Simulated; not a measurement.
Worked example: self-consistent single point of the (001) slab of CoO (cut from a parent of space group no. 225; 8 atoms in the cell) in the unnamed code.

Method: PBE (plane waves, PAW; the unnamed code).

```
CoO
1.0
    2.99721     0.00000     0.00000
   -2.99721     2.99721     0.00000
    0.00000     0.00000    20.35799
Co O
4 4
Cartesian
  0.00000   0.00000   9.11930
 -1.49861   1.49861   6.99999
  0.00000   0.00000  13.35800
 -1.49861   1.49861  11.23869
  1.49861   1.49861   9.11930
  0.00000   0.00000   6.99999
  1.49861   1.49861  13.35800
  0.00000   0.00000  11.23869
```
Moments meant for the start (each program seeds them in its own way; μB, in the order of the atoms Co Co Co Co O O O O): 3.0 3.0 3.0 3.0 0.0 0.0 0.0 0.0.

Reference input (self-consistent single point, DFT, PBE, plane waves, default PAW files): basis.ecutwfc = 30.9 Ry; kpoints.mp_grid.grid = 8 8 1; hamiltonian.xc = pbe; hamiltonian.pseudopotentials = {kind: paw} (the program's default PAW files); magnetization.spin_polarized = true; scf.occupations.method = fermi_dirac; scf.occupations.width = 0.0037 Ry. This run's input differs from it in these lines:

Input for the unnamed code:
```diff
@@ -17,3 +17,3 @@
 kpoints:
-  mp_grid: { grid: [8, 8, 1] }
+  mp_grid: { grid: [7, 7, 1] }
 hamiltonian:
```

Log, with long lists cut:

```
SCF iter   1: F=—  HF=-22770.219467 eV  |F-HF|=—  |Δ(HF+E_count)|=         —  Δρ=5.52e-2 (↑5.52e-2 ↓5.12e-2)  dr2=1.86e1  dr2_m=7.18e-1  M=12.041 μB ∫|m|=12.069 μB  β_m=0.30  ethr=3.10e-3  ⟨swp⟩=7.2  Hψ=5278  notcnv=0  defer=8
Mixer restart at iter 1: flushing history
all-band conjugate gradients solve this SCF's bands
preconditioner: auto → LDOS
spin=Collinear: LDOS preconditioning applied to the charge; magnetization (m = ρ↑ − ρ↓) channel mixes plain (no charge-response kernel on spin).
   [... lines left out ...]
SCF iter  15: F=—  HF=-22767.817509 eV  |F-HF|=—  |Δ(HF+E_count)|=   8.52e-9  Δρ=2.68e-6 (↑2.68e-6 ↓2.46e-6)  dr2=1.27e-8  dr2_m=6.69e-9  M=11.602 μB ∫|m|=11.667 μB  β_m=0.99  ethr=1.40e-10  ⟨swp⟩=2.5  Hψ=2465  notcnv=0  defer=132
SCF iter  16: F=-22767.817509 eV  HF=-22767.817509 eV  |F-HF|=5.86e-8  |Δ(HF+E_count)|=   1.17e-8  Δρ=5.27e-6 (↑7.78e-7 ↓5.27e-6)  dr2=6.69e-8  dr2_m=9.85e-9  M=11.602 μB ∫|m|=11.667 μB  ethr=1.38e-11  ⟨swp⟩=11.7  Hψ=6237  notcnv=0
SCF 1 converged in 16 iterations: F = -22767.817509 eV  dr2 = 6.69e-8
Crystal: 8 atoms, lattice volume = 182.882 Å³
Symmetry: 4 space group operations
k-points: 16 of 49
Initial density: read from a saved state, or passed on in memory by an earlier SCF of this step, an earlier step, the calling program or the single point that …
Starting moments: Σ|m| = 12 μB on 4 of 8 sites; this step starts from the density that it was given
Initial wavefunctions: those read from a saved state, or passed on in memory by an earlier step or the calling program
iter 1 solved again at ethr=7.27e-11 eV; its pass at ethr=1.09e-6 eV (dr2=6.68e-8 eV) is discarded
   [... lines left out ...]
preconditioner: auto → LDOS
spin=Collinear: LDOS preconditioning applied to the charge; magnetization (m = ρ↑ − ρ↓) channel mixes plain (no charge-response kernel on spin).
WARN: an SCF from antiferromagnetic starting moments (3.00, -3.00, -3.00, 3.00, 0.00, 0.00, 0.00, 0.00 Bohr magnetons, atom by atom) was not made, by what the …
Absolute magnetization: 11.6671 μB (∫|ρ↑−ρ↓|, with the PAW one-centre terms)
Free energy (F): -22767.817509 eV
Fermi energy:    3.623779 eV
   [... lines left out ...]
  atom   8  O      0.00000000     0.00000000     0.10871297
--- Stress (GPa, compression-positive) ---
       -4.096239       0.000000       0.000000
        0.000000      -4.096239       0.000000
        0.000000       0.000000       0.161100
  P = ⅓ Tr σ = -2.6771 GPa (-26.771 kbar)
  The stress holds the Pulay correction. Without it, at fixed plane waves, as pw.x and ABINIT print it: P = -2.9899 GPa
```

The run converged in 20 iterations. 

The starting cell has typed, rounded lattice constants, without a prior relaxation at this level. The slab is cut from that crystal, and its faces are unrelaxed. Its lattice was rescaled by up to half a per cent. The magnetic order is the one reached from the typed start; others were not searched systematically. The program warned that, by what it read of turns of the moments, another magnetic order lies lower.

These are the values that this program gave, and no reference: magnetic slabs can end in a higher state.

Cost on one core of a shared machine: roughly 2 min.
